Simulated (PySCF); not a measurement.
Level of theory: PBE-D3(BJ)/def2-TZVP // PBE0-D3(BJ)/def2-SVP run with PySCF. Gas-phase values, no solvent. Excitations are Tamm–Dancoff values on a coarser integration grid. The basis has no diffuse functions, so Rydberg states are missing or too high.

Reference species (SMILES): `[CH]1=Cc2cccc[c]2[AlH]1` (neutral, multiplicity 1).

```json
{
 "LUMO": "-2.85 eV",
 "T1 excitation (TDA)": "2.45 eV"
}
```

Changed species: `c1cccc2c1CC=C2` (E = C; the reference has E = [AlH]).

Task: Give the shifts of the LUMO and T1 excitation (TDA).

Result: the LUMO rises by 1.26 eV, to -1.59 eV; the T1 excitation (TDA) goes up by 0.80 eV, to 3.25 eV.
